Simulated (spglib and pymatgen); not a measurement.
Given:

```
Nb2CoO6
1.0
   14.06556     0.00000     0.00000
    0.00000     5.72237     0.00000
    0.00000     0.00000     5.01917
Nb Co O
8 4 24
Direct
  0.84200   0.68149   0.25291
  0.15800   0.31851   0.74709
  0.65800   0.81851   0.75291
  0.34200   0.18149   0.24709
  0.34200   0.81851   0.74709
  0.65800   0.18149   0.25291
  0.15800   0.68149   0.24709
  0.84200   0.31851   0.75291
  0.00000   0.85516   0.75000
  0.00000   0.14484   0.25000
  0.50000   0.64484   0.25000
  0.50000   0.35516   0.75000
  0.90716   0.61308   0.58037
  0.09284   0.38692   0.41963
  0.59284   0.88692   0.08037
  0.40716   0.11308   0.91963
  0.40716   0.88692   0.41963
  0.59284   0.11308   0.58037
  0.09284   0.61308   0.91963
  0.90716   0.38692   0.08037
  0.92463   0.87775   0.06926
  0.07537   0.12225   0.93074
  0.57537   0.62225   0.56926
  0.42463   0.37775   0.43074
  0.42463   0.62225   0.93074
  0.57537   0.37775   0.06926
  0.07537   0.87775   0.43074
  0.92463   0.12225   0.56926
  0.74460   0.88333   0.41847
  0.25540   0.11667   0.58153
  0.75540   0.61667   0.91847
  0.24460   0.38333   0.08153
  0.24460   0.61667   0.58153
  0.75540   0.38333   0.41847
  0.25540   0.88333   0.08153
  0.74460   0.11667   0.91847
```

**Question.** Determine the space group and list the independent atoms.

**Answer.** Orthorhombic, point group mmm, Pearson symbol oP36; the primitive cell holds 36 atoms. Sites, in one of the equivalent choices of origin:

Space group Pbcn (No. 60); a = 14.0656 Å, b = 5.7224 Å, c = 5.0192 Å, α = β = γ = 90.00°

```csv
atom,site,symmetry,x,y,z
Nb,8d,1,0.3420,0.1815,0.2471
Co,4c,.2.,0.0000,0.1448,0.2500
O,8d,1,0.0928,0.3869,0.4196
O,8d,1,0.5754,0.3778,0.0693
O,8d,1,0.2446,0.3833,0.0815
```

Structure: Materials Project mp-504552, relaxed with DFT. Worked out with spglib and pymatgen to 0.01 Å.
